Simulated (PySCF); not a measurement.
PySCF input for dichlorodifluoromethane (CCl2F2), SMILES FC(F)(Cl)Cl, PBE0/pcSseg-1. Coordinates come from a B3LYP-D3(BJ)/def2-SVP optimisation.

```python
import numpy as np
from pyscf import gto, scf, dft
from pyscf.prop.nmr import rks as nmr

mol = gto.M(
    atom='''
    F    -0.00000000    1.07636014   -1.12535593
    C     0.00000000    0.00000000   -0.34569873
    F    -0.00000000   -1.07636014   -1.12535593
    Cl   -1.46978758    0.00000000    0.65678233
    Cl    1.46978759    0.00000000    0.65678233
    ''',
    basis='pcSseg-1',
    charge=0,
    spin=0,
    max_memory=1600,
    verbose=3,
)
mf = dft.RKS(mol, xc='pbe0')
mf.grids.level = 3
mf.conv_tol = 1e-10
mf.max_cycle = 100
mf.kernel()
n = nmr.NMR(mf)
n.verbose = 2
n.max_cycle_cphf = 60
sigma = n.kernel()
print('atom   isotropic/ppm   span/ppm')
for i, s in enumerate(sigma):
    w = np.linalg.eigvalsh((s + s.T) / 2)
    print(f'{mol.atom_symbol(i):2s}{i + 1:3d} {w.mean():14.3f} {w[2] - w[0]:11.3f}')
```

It prints:

```
converged SCF energy = -1157.58831991592
atom   isotropic/ppm   span/ppm
F   1        179.516     120.709
C   2         38.571      11.505
F   3        179.516     120.709
Cl  4        465.788     846.496
Cl  5        465.788     846.496
```

The calculation finished and met its thresholds.
